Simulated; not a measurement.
# Structural relaxation of random alloy of the zinc-blende GaP-InP line, x = 0.875 (64 atoms)

How does random alloy of the zinc-blende GaP-InP line, x = 0.875 (64 atoms) relax, and what do bonds, charges and levels look like afterwards?

Program: an electronic-structure code. Level of theory: Kohn-Sham DFT, PBE, PAW (set soft_2), plane waves. Results are calculated unless marked as measured.

### 1. Set-up

The cell holds 64 atoms: 28 In, 32 P and 4 Ga. Cell: a = 11.807 Å, b = 11.807 Å, c = 11.807 Å, α = 90.0°, β = 90.0°, γ = 90.0°. It derives from GaP (zinc-blende GaP-InP) and InP, repeated 2×2×2. Zinc-blende GaP-InP: 64 atoms, 28 of 32 Ga sites given to In at random, cell and internal coordinates interpolated linearly between the end members (Vegard's rule); not relaxed, displaced by a Gaussian of 0.02 Å. Lattice constants are starting values near those of PBE.

Before any run, some limits are plain. The host structure and its lattice constant were typed by rule, without a check against the phase diagram. Only the Γ point is sampled in the main run, in a cell whose shortest periodic width is 12 Å.

### 2. Single point at the start

The forces at the start show how far the geometry lies from a minimum of this functional.

input.yaml reads:

```yaml
crystal:
  lattice:
    - [11.8075, 0.0, 0.0]
    - [0.0, 11.8075, 0.0]
    - [0.0, 0.0, 11.8075]
  atoms:
    - { symbol: In, position: [0.00275, 0.99896, 0.99911] }
    - { symbol: P, position: [0.12318, 0.12647, 0.1211] }
    - { symbol: Ga, position: [0.00296, 0.24871, 0.25054] }
    - { symbol: P, position: [0.12458, 0.37748, 0.37151] }
    - { symbol: Ga, position: [0.24945, 0.99935, 0.25192] }
    - { symbol: P, position: [0.37314, 0.12471, 0.37351] }
    - { symbol: In, position: [0.25007, 0.25099, 0.99814] }
    - { symbol: P, position: [0.37694, 0.37653, 0.12585] }
    - { symbol: In, position: [0.00153, 0.99884, 0.49979] }
    - { symbol: P, position: [0.12341, 0.12455, 0.6259] }
    - { symbol: In, position: [0.99883, 0.24933, 0.74884] }
    - { symbol: P, position: [0.12357, 0.37386, 0.87498] }
    - { symbol: In, position: [0.24811, 0.0004, 0.75281] }
    - { symbol: P, position: [0.37626, 0.12468, 0.8735] }
    - { symbol: In, position: [0.24873, 0.25287, 0.50009] }
    - { symbol: P, position: [0.37392, 0.37532, 0.62856] }
    - { symbol: In, position: [0.0002, 0.50105, 0.00051] }
    - { symbol: P, position: [0.1244, 0.62306, 0.12441] }
    - { symbol: In, position: [0.99965, 0.75099, 0.25142] }
    - { symbol: P, position: [0.12658, 0.87548, 0.3765] }
    - { symbol: In, position: [0.24872, 0.50212, 0.25087] }
    - { symbol: P, position: [0.3745, 0.62583, 0.37487] }
    - { symbol: In, position: [0.25192, 0.75257, 0.0037] }
    - { symbol: P, position: [0.37263, 0.87255, 0.12415] }
    - { symbol: In, position: [0.00027, 0.50148, 0.50053] }
    - { symbol: P, position: [0.12157, 0.62448, 0.6264] }
    - { symbol: In, position: [0.00039, 0.75129, 0.74962] }
    - { symbol: P, position: [0.12466, 0.87532, 0.87569] }
    - { symbol: In, position: [0.25034, 0.5002, 0.74886] }
    - { symbol: P, position: [0.37564, 0.62521, 0.87691] }
    - { symbol: In, position: [0.25203, 0.75031, 0.49936] }
    - { symbol: P, position: [0.37392, 0.87572, 0.62513] }
    - { symbol: Ga, position: [0.49942, 7.0e-05, 0.99895] }
    - { symbol: P, position: [0.62618, 0.12424, 0.12707] }
    - { symbol: In, position: [0.50068, 0.25101, 0.24815] }
    - { symbol: P, position: [0.62529, 0.37625, 0.37338] }
    - { symbol: In, position: [0.74955, 6.0e-05, 0.24767] }
    - { symbol: P, position: [0.87553, 0.12643, 0.37354] }
    - { symbol: In, position: [0.75059, 0.24778, 0.99993] }
    - { symbol: P, position: [0.87226, 0.3769, 0.12569] }
    - { symbol: Ga, position: [0.49996, 0.99869, 0.50216] }
    - { symbol: P, position: [0.62833, 0.12185, 0.62709] }
    - { symbol: In, position: [0.50276, 0.25057, 0.74797] }
    - { symbol: P, position: [0.62646, 0.37469, 0.87398] }
    - { symbol: In, position: [0.74792, 0.00093, 0.75134] }
    - { symbol: P, position: [0.87394, 0.12588, 0.87306] }
    - { symbol: In, position: [0.75136, 0.25008, 0.49968] }
    - { symbol: P, position: [0.87483, 0.37647, 0.62627] }
    - { symbol: In, position: [0.5009, 0.50023, 0.00013] }
    - { symbol: P, position: [0.62605, 0.62539, 0.12616] }
    - { symbol: In, position: [0.49947, 0.74588, 0.25176] }
    - { symbol: P, position: [0.6287, 0.87575, 0.37483] }
    - { symbol: In, position: [0.74977, 0.4998, 0.25003] }
    - { symbol: P, position: [0.8731, 0.62412, 0.37331] }
    - { symbol: In, position: [0.75042, 0.7495, 0.00084] }
    - { symbol: P, position: [0.8747, 0.87667, 0.12536] }
    - { symbol: In, position: [0.50371, 0.49679, 0.4989] }
    - { symbol: P, position: [0.62653, 0.62928, 0.62458] }
    - { symbol: In, position: [0.50007, 0.74962, 0.75226] }
    - { symbol: P, position: [0.62451, 0.87615, 0.87446] }
    - { symbol: In, position: [0.74784, 0.50053, 0.75085] }
    - { symbol: P, position: [0.87719, 0.62481, 0.87395] }
    - { symbol: In, position: [0.75095, 0.75041, 0.50048] }
    - { symbol: P, position: [0.87488, 0.87697, 0.62563] }
kpoints:
  mp_grid: { grid: [1, 1, 1] }
hamiltonian:
  xc: pbe
scf:
  occupations: { method: fermi_dirac, width: 0.025 }
output:
  forces: true
```

Started as:

```
dft run input.yaml --threads 4 --pin off --max-ram 8192MiB --backend cpu --events-out ev --progress --plain --runs-dir out
```

Numbers of over 12 decimals in the logs are rounded to 6 here.

Output:

```text
Engine: dft, aarch64-unknown-linux-gnu
Pseudopotentials: kind: paw
Pseudopotential: In, paw, valence charge 13, recommended cutoff 420 eV (normal), In.paw
Pseudopotential: P, paw, valence charge 5, recommended cutoff 420 eV (normal), P.paw
Pseudopotential: Ga, paw, valence charge 13, recommended cutoff 420 eV (normal), Ga.paw
Functional definition: PBE
  parameter kappa = 0.804
  parameter beta = 0.066725
  exchange = pbe_x(kappa = kappa, mu = beta*pi^2/3)
  correlation = pbe_c(beta = beta)
Crystal: 64 atoms, lattice volume = 1646.167 Å³
Basis set: ecut = 420 eV, 32231 PW (Γ), exchange–correlation on 160×160×160 points (8 copies of the dense FFT grid, shifted against one another)
Bands: 352, of which v1, the nominal top of the filled ones, is band 288 counted from 1 (287 counted from 0)
Symmetry: 1 space group operations
Space group: P1 (ITA 1), of the structure as read, at distance tolerance 1.2e-4 Å
k-points: 1
Non-local potential: In, projectors of the file, l = 0: 2, l = 1: 2, l = 2: 2, l = 3: 2
Non-local potential: P, projectors of the file, l = 0: 2, l = 1: 2, l = 2: 2
Non-local potential: Ga, projectors of the file, l = 0: 2, l = 1: 2, l = 2: 3, l = 3: 1
PAW form: soft (Blöchl's): semilocal exchange-correlation on the pseudo side does not see the compensation charge
PAW one-centre angular grid: In, 590 points (default); XC on 64 Gauss nodes
PAW one-centre angular grid: P, 110 points (default); XC on 64 Gauss nodes
PAW one-centre angular grid: Ga, 590 points (default); XC on 64 Gauss nodes
Initial density: superposition of atomic densities (neutral atoms: chi_scale 0, normalization atom), corrected by the library's trained network
Initial wavefunctions: pseudopotential atomic-orbital guess
Functional: x = pbe(κ = 0.804, μ = 0.219515), c = pbe(β = 0.066725)
SCF iter   1: F=—  HF=-196064.449402 eV  |F-HF|=—  |Δ(HF+E_count)|=         —  Δρ=8.90e-4  dr2=1.83e-2  ethr=1.77e-3  ⟨swp⟩=8.0  Hψ=1607  notcnv=0  defer=8
preconditioner: auto → Resta (q_TF=auto, 2.290 Å⁻¹)  ε∞=3.7  [insulator: Δε(μ)=0.477 eV  Ē_g=13.258 eV  σ=0.025 eV  W_gap=1.00  n_scr=340 (ndim 8)  ℏωp=22.0 eV  f_vac=0.027  D(μ)=0.01/eV (n_scr^D=0)  ε∞_Penn≈3.7]
SCF iter   2: F=—  HF=-196064.417293 eV  |F-HF|=—  |Δ(HF+E_count)|=   3.21e-2  Δρ=4.19e-4  dr2=3.15e-3  ethr=3.18e-6  ⟨swp⟩=3.0  Hψ=763  notcnv=0  defer=59
SCF iter   3: F=—  HF=-196064.418519 eV  |F-HF|=—  |Δ(HF+E_count)|=   1.23e-3  Δρ=1.67e-4  dr2=4.75e-4  ethr=5.46e-7  ⟨swp⟩=2.0  Hψ=582  notcnv=0  defer=40
automatic band count: iteration 3 solves 333 bands in place of 352: the levels show a gap, and the empty bands left out lie too high to hold charge; the band table lists the bands solved (type scf.n_extra_bands for more)
SCF iter   4: F=—  HF=-196064.418802 eV  |F-HF|=—  |Δ(HF+E_count)|=   2.83e-4  Δρ=6.34e-5  dr2=8.61e-5  ethr=8.24e-8  ⟨swp⟩=2.0  Hψ=582  notcnv=0  defer=40
SCF iter   5: F=—  HF=-196064.418456 eV  |F-HF|=—  |Δ(HF+E_count)|=   3.46e-4  Δρ=2.49e-5  dr2=1.65e-5  ethr=1.49e-8  ⟨swp⟩=2.0  Hψ=582  notcnv=0  defer=40
SCF iter   6: F=—  HF=-196064.418480 eV  |F-HF|=—  |Δ(HF+E_count)|=   2.42e-5  Δρ=8.59e-6  dr2=2.11e-6  ethr=2.87e-9  ⟨swp⟩=2.0  Hψ=582  notcnv=0  defer=40
SCF iter   7: F=—  HF=-196064.418482 eV  |F-HF|=—  |Δ(HF+E_count)|=   2.17e-6  Δρ=2.64e-6  dr2=3.08e-7  ethr=3.66e-10  ⟨swp⟩=3.0  Hψ=599  notcnv=0  defer=40
SCF iter   8: F=-196064.418482 eV  HF=-196064.418482 eV  |F-HF|=1.33e-8  |Δ(HF+E_count)|=   1.66e-7  Δρ=8.84e-7  dr2=3.38e-8  ethr=1.74e-11  ⟨swp⟩=5.0  Hψ=1031  notcnv=0
SCF 1 converged in 8 iterations: F = -196064.418482 eV  dr2 = 3.38e-8
  greatest PAW one-centre occupation: 0.995 electrons in one spin orbital (limit 2), on the Ga atom at site 40 (counted from 0), in its partial waves of l = 2
SCF converged after 8 iterations
Free energy (F): -196064.418482 eV
Harris-Foulkes:  -196064.418482 eV  (|F-HF|=1.33e-8)
Internal energy: -196064.418369 eV  (E = F + TS)
E sigma→0 (E₀):  -196064.418425 eV
Entropy (-TS):   -0.000114 eV (-0.002 meV/atom)
Fermi energy:    6.746279 eV
--- Per-component energies (eV) ---
  E_band       = -1957.017556
  E_kinetic    = 9501.407843
  E_local      = -48971.452238  (includes V_loc(G=0)·N_el)
  E_nonlocal   = 13076.593121
  E_hartree    = 19903.807610
  E_xc         = -8249.248389
  E_vxc        = -4927.894735  (∫ρ·V_xc dr)
  E_paw        = -142551.502948  (= ΣΔE_a)
  E_vpaw       = -10443.292150  (= ΣTr[D̂ρ^β])
  E_aug_tail   = 0.000327  (compensation charges beyond the density's cutoff)
  E_ewald      = -38774.023695
  E_smearing   = -0.000114  (= −TS)
  E_closure    = 0.000000  (closes the sum)
  Σ components = -196064.418482   (vs F -196064.418482, Δ=0.00e0)
--- Forces (eV/Å), atoms counted from 1 ---
  atom   1  In    -0.49739948     0.14373625    -0.03224143
  atom   2  P      0.26506145    -0.02275799     1.50781967
  atom   3  Ga    -0.27335615     0.11731009    -0.14929801
  atom   4  P     -0.60044094    -0.75636388    -0.17511457
  atom   5  Ga    -0.02100138     0.08119217    -0.19616726
  atom   6  P      0.15368225    -0.97371944     0.16496750
  atom   7  In     0.23162733     0.03710032     0.13664854
  atom   8  P     -0.29900568    -0.01774485    -0.11123852
  atom   9  In    -0.19527329     0.24190012    -0.03517335
  atom  10  P      0.20814034     0.10876290    -0.11577696
  atom  11  In     0.00690050     0.08831744     0.04552798
  atom  12  P      0.06945175     0.17772133    -0.11923541
  atom  13  In     0.13855725     0.02674207    -0.24808749
  atom  14  P      0.59576681    -0.41656312     0.67164104
[...]
atom  63  In     0.17271729     0.13104872    -0.08215398
  atom  64  P     -0.00442309    -0.09343892     0.01213919
  max |Σ_I F_I| component: 1.10e-5 eV/Å
```

Elapsed: 12 s, on 4 threads of Arm Neoverse V2, shared host; peak memory 1.9 GiB.

In the SCF lines HF is the Harris–Foulkes energy and dr2 the Hartree energy of the density residual, in eV; the loop may stop once dr2 is under the threshold and the program's other checks hold. Hψ counts applications of the Hamiltonian.

Numbers from this run:

- free energy: -196064.4185 eV
- free energy per atom: -3063.5065 eV/atom
- SCF cycles: 8
- r.m.s. force component: 0.3555 eV/Å
- longest force: 1.716 eV/Å
- Fermi energy: 6.746 eV

The r.m.s. force component of 0.36 eV/Å sets the starting point.

Length of the force by element:

| element | coordination | atoms | mean length of the force (eV/Å) | spread | least | most |
| --- | --- | --- | --- | --- | --- | --- |
| Ga | all | 4 | 0.201 | 0.0899 | 0.0818 | 0.333 |
| In | all | 28 | 0.296 | 0.161 | 0.0568 | 0.753 |
| P | all | 32 | 0.669 | 0.454 | 0.0943 | 1.72 |

### 3. Cell and atoms relaxed

Cell and atoms are freed together, to release stress as well as forces.

Edit input.yaml of step 2 so:

```diff
@@ -15 +15,5 @@
   forces: true
+relax:
+  f_tol: 0.04
+  max_steps: 150
+  cell: {}
```

Output:

```text
[...]
Crystal: 64 atoms, lattice volume = 1646.167 Å³
Basis set: ecut = 420 eV, 32231 PW (Γ), exchange–correlation on 160×160×160 points (8 copies of the dense FFT grid, shifted against one another)
Bands: 352, of which v1, the nominal top of the filled ones, is band 288 counted from 1 (287 counted from 0)
Symmetry: 1 space group operations
[...]
k-points: 1
[...]
SCF iter   1: F=—  HF=-196064.449403 eV  |F-HF|=—  |Δ(HF+E_count)|=         —  Δρ=8.90e-4  dr2=1.83e-2  ethr=1.77e-3  ⟨swp⟩=8.0  Hψ=1607  notcnv=0  defer=8
[...]
SCF iter   8: F=-196064.418482 eV  HF=-196064.418482 eV  |F-HF|=1.40e-8  |Δ(HF+E_count)|=   1.63e-7  Δρ=8.97e-7  dr2=3.49e-8  ethr=1.74e-11  ⟨swp⟩=5.0  Hψ=1029  notcnv=0
SCF 1 converged in 8 iterations: F = -196064.418482 eV  dr2 = 3.49e-8
[...]
relax step   1: F+E_penalty+E_count = -196064.41848220 eV  Δ(F+E_penalty+E_count) = +0.000e0 eV  max|allowed force component| = 1.542e0 eV/Å  Δτ_max = 0.0000 Å  P = +0.494 GPa  Ω = 1646.167 Å³  (8 SCF iters, dr2 threshold 1.00e-7 eV, accepted)
[...]
relax step   2: F+E_penalty+E_count = -196065.92909660 eV  Δ(F+E_penalty+E_count) = -1.511e0 eV  max|allowed force component| = 1.921e-1 eV/Å  Δτ_max = 0.1948 Å  P = -0.346 GPa  Ω = 1656.905 Å³  energy of the carried Pulay correction = -2.386e-3 eV  (7 SCF iters, dr2 threshold 6.40e-6 eV, accepted)
[...]
relax step   3: F+E_penalty+E_count = -196066.00591406 eV  Δ(F+E_penalty+E_count) = -7.682e-2 eV  max|allowed force component| = 5.025e-2 eV/Å  Δτ_max = 0.0484 Å  P = -0.003 GPa  Ω = 1646.847 Å³  energy of the carried Pulay correction = -1.516e-4 eV  (6 SCF iters, dr2 threshold 2.31e-6 eV, accepted)
[...]
relax step   4: F+E_penalty+E_count = -196066.00871495 eV  Δ(F+E_penalty+E_count) = -2.801e-3 eV  max|allowed force component| = 6.956e-3 eV/Å  Δτ_max = 0.0078 Å  P = -0.000 GPa  Ω = 1646.716 Å³  energy of the carried Pulay correction = -1.223e-4 eV  (6 SCF iters, dr2 threshold 1.58e-7 eV, accepted)
[...]
relax step   5: F+E_penalty+E_count = -196066.00871502 eV  Δ(F+E_penalty+E_count) = -7.250e-8 eV  max|allowed force component| = 6.954e-3 eV/Å  Δτ_max = 0.0000 Å  P = -0.001 GPa  Ω = 1646.716 Å³  stress off target by 3.43e-3 GPa  SCF on the basis re-selected at this cell (its energy is not comparable with the rows above)  (5 SCF iters)
basis re-selected at this cell: Δ(F+E_penalty+E_count) = -7.250e-8 eV, ΔP = -0.001 GPa vs the last step (what re-selecting the basis moved, of the pressure what is left beyond the Pulay correction that the steps carried, after the strain that the cell walked since its last selection, [...]
SCF converged after 5 iterations
Free energy (F): -196066.008715 eV
[...]
Internal energy: -196066.008628 eV  (E = F + TS)
E sigma→0 (E₀):  -196066.008672 eV
Entropy (-TS):   -0.000087 eV (-0.001 meV/atom)
Fermi energy:    6.738558 eV
[...]
--- Forces (eV/Å), atoms counted from 1 ---
  atom   1  In     0.00108378     0.00173522     0.00258420
  atom   2  P     -0.00069646     0.00101165    -0.00621082
  atom   3  Ga     0.00200804    -0.00157567     0.00138444
  atom   4  P     -0.00094806     0.00331291     0.00119957
  atom   5  Ga     0.00323653     0.00140883     0.00158989
  atom   6  P      0.00084772     0.00625508    -0.00021623
  atom   7  In    -0.00134154    -0.00366958     0.00275370
  atom   8  P      0.00099434     0.00144647    -0.00233407
  atom   9  In    -0.00038446     0.00073747    -0.00107176
  atom  10  P     -0.00093613     0.00019137     0.00163175
  atom  11  In     0.00082787    -0.00174241     0.00006459
  atom  12  P      0.00006475     0.00404307    -0.00093411
  atom  13  In     0.00282664    -0.00052422    -0.00053327
  atom  14  P     -0.00267174     0.00383827    -0.00355064
[...]
atom  63  In    -0.00297736     0.00130686    -0.00200753
  atom  64  P      0.00115497    -0.00134136     0.00034254
  max |Σ_I F_I| component: 8.46e-7 eV/Å
--- Stress (GPa, compression-positive) ---
       -0.002767       0.001383      -0.000513
        0.001383       0.001316       0.001060
       -0.000513       0.001060      -0.000543
  P = ⅓ Tr σ = -0.0007 GPa (-0.007 kbar)
--- Relaxed structure (4 steps of the walk, 4 accepted, 1 SCFs on fresh bases) ---
  F+E_penalty+E_count = -196066.00871502 eV   max|allowed force component| = 6.954e-3 eV/Å   (the final SCF, on the basis selected at the relaxed cell)
  cell:  # Å, volume = 1646.7157 Å³
    - [11.802454, 0.000127341, 0.000124111]
    - [0.000127341, 11.814224, -0.000160826]
    - [0.000124111, -0.000160826, 11.809761]
  atoms:
    - { symbol: In, position: [0.00258469, 1.002427, 1.004783] }
    - { symbol: P, position: [0.126814, 0.124716, 0.140170] }
    - { symbol: Ga, position: [0.00273799, 0.247261, 0.250741] }
    - { symbol: P, position: [0.119197, 0.366782, 0.368662] }
[...]
- { symbol: P, position: [0.875620, 0.877852, 0.623880] }
```

Wall time 58 s (4 threads); peak memory 1.9 GiB; 3.7 min of CPU time.

The steps of the relaxation:

| step | energy less that of the first step (eV) | largest force component (eV/Å) | pressure (GPa) | volume (Å³) |
| --- | --- | --- | --- | --- |
| 1 | 0.0000 | 1.5419 | 0.49 | 1646.17 |
| 2 | -1.5106 | 0.1921 | -0.35 | 1656.91 |
| 3 | -1.5874 | 0.0502 | 0.00 | 1646.85 |
| 4 | -1.5902 | 0.0070 | 0.00 | 1646.72 |
| 5* | -1.5902 | 0.0070 | 0.00 | 1646.72 |

Relaxation steps marked * repeat the geometry before them on a plane-wave basis chosen anew for their cell, so energy and pressure can jump there.

| cell as run | before | after | change |
| --- | --- | --- | --- |
| a (Å) | 11.807 | 11.802 | -0.0 % |
| b (Å) | 11.807 | 11.814 | +0.1 % |
| c (Å) | 11.807 | 11.810 | +0.0 % |
| volume (Å³/atom) | 25.72 | 25.73 | +0.0 % |

The atoms that moved most (Å, as changes of fractional coordinates times the final cell):

| atom | dx | dy | dz | length |
| --- | --- | --- | --- | --- |
| P2 | 0.043 | -0.021 | 0.225 | 0.230 |
| P24 | 0.015 | 0.213 | 0.019 | 0.214 |
| P40 | 0.123 | -0.138 | 0.077 | 0.200 |
| P42 | -0.127 | -0.044 | -0.139 | 0.193 |
| P60 | -0.097 | 0.082 | 0.110 | 0.168 |
| P20 | 0.084 | 0.086 | -0.116 | 0.167 |
| P52 | -0.114 | 0.091 | 0.077 | 0.165 |
| P34 | -0.097 | -0.070 | -0.105 | 0.159 |

The relaxation changed the energy by -24.8 meV/atom, and atoms moved by 0.092 Å r.m.s., 0.23 Å at most.

(Continued in part 2 of 3.)

[Logs are printed without paths, hosts, clocks, repeated set-up lines and the standing remarks that a program may print on its own settings, such as how far it seeks lower states.]

[Hosts, paths, dates, database ids (printed as entryN), source tags and the programs' standing remarks are cut or masked in the printed files.]
